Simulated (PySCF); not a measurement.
Gas-phase reaction: H2 + 3 SnCl2 → 2 SnHCl + SnCl4

Method: PySCF energies (xtb for GFN2) plus ideal-gas RRHO corrections (1 bar). † marks an energy on the PBE0/def2-TZVP geometry and frequencies; other levels use their own. MP2 freezes the core. All species are closed-shell singlets. B3LYP is the form with VWN-RPA correlation. Sn: scalar-relativistic def2 core potential, no spin-orbit coupling. SnHCl: computed as isolated molecules; such fragments, hydroxides, amides, oligomers or adducts are transient or little studied in the gas. MP2 isn't extrapolated to the basis-set limit; its ΔH°(298 K) is 137.3 kJ in def2-SVP and 183.6 kJ in def2-TZVPP. The harmonic model lacks anharmonicity and excited electronic states, which grow with temperature; levels with a mode under 35 cm⁻¹ are left out. Soft modes under 120 cm⁻¹ make the harmonic entropy rough for SnCl2, SnCl4.

ΔH° and ΔS° at 298 K: B3LYP/def2-TZVP† 215 kJ, -132 J/K; GFN2-xTB 293 kJ, -120 J/K; MP2/def2-SVP† 137 kJ, -132 J/K; PBE0/def2-QZVP† 182 kJ, -132 J/K.

**Question.** With the heat capacities included, give log10 K (1 bar) at 600, 800, 1400, 1800, 2000 K from B3LYP/def2-TZVP†, GFN2-xTB, MP2/def2-SVP†, PBE0/def2-QZVP†.

**Answer.** 
```csv
T (K),B3LYP/def2-TZVP†,GFN2-xTB,MP2/def2-SVP†,PBE0/def2-QZVP†
600,-25.7,-31.7,-18.9,-22.8
800,-21.0,-25.2,-15.9,-18.8
1400,-14.8,-16.8,-11.9,-13.6
1800,-12.9,-14.3,-10.7,-12.0
2000,-12.2,-13.3,-10.2,-11.4
```
